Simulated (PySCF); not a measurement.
Constitutional and geometric isomers with formula C3H4O2. Isolated molecules, 0 K electronic values unless said otherwise. One relaxed conformer stands for each flexible species; it need not be the lowest. Strings in code marks are SMILES. All members: neutral, multiplicity 1. Level: B3LYP-D3(BJ)/def2-TZVP (PySCF), beside PBE-D3(BJ)/def2-TZVP // B3LYP-D3(BJ)/def2-TZVP (PySCF) at the same geometries. B3LYP has the VWN-RPA correlation part, as in Gaussian.  Orbital energies are measured against the vacuum level.

```
species                                                  HOMO, PBE (eV)  HOMO, B3LYP-D3(BJ) (eV)
-------------------------------------------------------  --------------  -----------------------
`O=C/C=C\O` (O–C–C–C torsion 0°, C–C–O–H torsion 0°)              -6.18                    -7.27
`O=C[C@@H]1CO1` (O–C–C–O torsion 155°)                            -6.12                    -7.55
`O=C=CCO` (C–C–C–O torsion -114°, C–C–O–H torsion 55°)            -5.81                    -6.88
`O/C=C1/CO1` (H–O–C–C torsion 0°)                                 -4.94                    -6.04
`OCC1=CO1` (H–O–C–C torsion -60°, O–C–C–O torsion 173°)           -4.65                    -5.86
`OC1=COC1` (H–O–C–C torsion 0°)                                   -4.57                 withheld
```

Question: Fit y = a + b·x, y being the HOMO at the first level, to the 5 complete rows by least squares, with x = the PBE value in eV. Give a, b and the rms residual, and predict the withheld value.

Answer: Means of the 5 rows: x̄ = -5.54, ȳ = -6.72 eV. Σ(x − x̄)² = 1.971 and Σ(x − x̄)(y − ȳ) = 2.05, so b = 1.040 and a = ȳ − b·x̄ = -0.958 eV. The rms residual is 0.132 eV. At x = -4.57 the line gives -5.71 eV, outside the range of the fitted rows. The run for `OC1=COC1` (H–O–C–C torsion 0°) gave -5.68 eV, so the line is off by 0.03 eV, within twice the rms residual.

Codes: PySCF.
